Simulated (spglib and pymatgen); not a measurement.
Space group P4/mmm (No. 123); a = b = 4.127 Å, c = 8.254 Å, α = β = γ = 90.00°

```tsv
atom	site	symmetry	x	y	z
La	1b	4/mmm	0.0000	0.0000	0.5000
Gd	1a	4/mmm	0.0000	0.0000	0.0000
B	8t	.m.	0.1994	0.5000	0.2478
B	2h	4mm	0.5000	0.5000	0.3992
B	2h	4mm	0.5000	0.5000	0.0988
```

Question: How many optical modes are there at Γ, of which symmetry, and which show in IR and Raman spectra?

Answer: Point group 4/mmm, 14 atoms in the primitive cell, 42 modes. Γ = 4A1g + A2g + 2B1g + B2g + 5Eg + A1u + 6A2u + B1u + 2B2u + 7Eu. Acoustic: A2u + Eu. IR active: 5A2u + 6Eu. Raman active: 4A1g + 2B1g + B2g + 5Eg. Silent: A2g + A1u + B1u + 2B2u. (Labels as in phonopy's character tables, standard setting.)

The structure is the DFT-relaxed one (GGA, GGA+U or r2SCAN) of Materials Project entry mp-1222806. Analysis: spglib and pymatgen, 0.01 Å.
